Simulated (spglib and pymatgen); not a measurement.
## Ta$_{3}$Ge: one structure

```yaml
crystal:
  lattice:
    - [-5.17988, 5.17988, 2.58138]
    - [5.17988, -5.17988, 2.58138]
    - [5.17988, 5.17988, -2.58138]
  atoms:
    - { symbol: Ta, position: [0.99509, 0.36583, 0.34070] }
    - { symbol: Ta, position: [0.34561, 0.00491, 0.37074] }
    - { symbol: Ta, position: [0.02513, 0.65439, 0.65930] }
    - { symbol: Ta, position: [0.63417, 0.97487, 0.62926] }
    - { symbol: Ta, position: [0.02521, 0.42939, 0.97410] }
    - { symbol: Ta, position: [0.94889, 0.97479, 0.40418] }
    - { symbol: Ta, position: [0.45529, 0.05111, 0.02590] }
    - { symbol: Ta, position: [0.57061, 0.54471, 0.59582] }
    - { symbol: Ta, position: [0.86923, 0.68662, 0.01465] }
    - { symbol: Ta, position: [0.14542, 0.13077, 0.81739] }
    - { symbol: Ta, position: [0.67197, 0.85458, 0.98535] }
    - { symbol: Ta, position: [0.31338, 0.32803, 0.18261] }
    - { symbol: Ge, position: [0.54032, 0.22254, 0.73638] }
    - { symbol: Ge, position: [0.19606, 0.45968, 0.68222] }
    - { symbol: Ge, position: [0.48616, 0.80394, 0.26362] }
    - { symbol: Ge, position: [0.77746, 0.51384, 0.31778] }
```

Task: Give the reciprocal lattice vectors (with 2π) and the volume of the Brillouin zone.

Result: rows in 1/Å:
```
0.0000  0.6065  1.2170
0.6065  0.0000  1.2170
0.6065  0.6065  0.0000
```

Zone volume 0.8953 Å⁻³.

Task: Reduce the Γ-centred 10×10×10 Monkhorst–Pack mesh by symmetry and time reversal: how many points are left?

Result: 144 of 1000.

Structure: Materials Project mp-17728, relaxed with DFT. (spglib and pymatgen; tolerance 0.01 Å.)
